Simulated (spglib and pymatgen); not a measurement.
Rb(AsRh)₂ in I4/mmm

```cif
data_As4Rb2Rh4
_chemical_formula_sum 'Rb2 As4 Rh4'
_space_group_name_H-M_alt 'I4/mmm'
_space_group_IT_number 139
_space_group_name_Hall '-I 4 2'
_cell_length_a 4.01448
_cell_length_b 4.01448
_cell_length_c 14.03948
_cell_angle_alpha 90.000
_cell_angle_beta 90.000
_cell_angle_gamma 90.000
loop_
_atom_site_label
_atom_site_type_symbol
_atom_site_symmetry_multiplicity
_atom_site_Wyckoff_symbol
_atom_site_fract_x
_atom_site_fract_y
_atom_site_fract_z
_atom_site_occupancy
Rb1 Rb 2 a 0.00000 0.00000 0.00000 1
As1 As 4 e 0.00000 0.00000 0.34734 1
Rh1 Rh 4 d 0.00000 0.50000 0.25000 1
```

Question: Decompose the zone-centre vibrations into irreducible representations and say which are IR or Raman active.

Answer: Point group 4/mmm, 5 atoms in the primitive cell, 15 modes. Γ = A1g + B1g + 2Eg + 3A2u + 3Eu. Acoustic: A2u + Eu. IR active: 2A2u + 2Eu. Raman active: A1g + B1g + 2Eg. Silent: none. (Labels as in phonopy's character tables, standard setting.)

The structure is the DFT-relaxed one (GGA, GGA+U or r2SCAN) of Materials Project entry mp-1206926. By spglib and pymatgen, symprec 0.01 Å.
